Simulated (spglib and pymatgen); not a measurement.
**HfH₂: a form to analyse**

```yaml
crystal:
  lattice:
    - [-1.73070, 1.73070, 2.14480]
    - [1.73070, -1.73070, 2.14480]
    - [1.73070, 1.73070, -2.14480]
  atoms:
    - { symbol: Hf, position: [0.00000, 0.00000, 0.00000] }
    - { symbol: H, position: [0.25000, 0.75000, 0.50000] }
    - { symbol: H, position: [0.75000, 0.25000, 0.50000] }
```

Task: Write the same structure as an XYZ file.

Result: 
```xyz
3
Lattice="-1.7307 1.7307 2.1448 1.7307 -1.7307 2.1448 1.7307 1.7307 -2.1448" Properties=species:S:1:pos:R:3 pbc="T T T"
Hf     0.0000     0.0000     0.0000
H      1.7307     0.0000     1.0724
H      0.0000     1.7307     1.0724
```

Structure: Materials Project mp-27731, relaxed with DFT. Analysis: spglib and pymatgen, 0.01 Å.
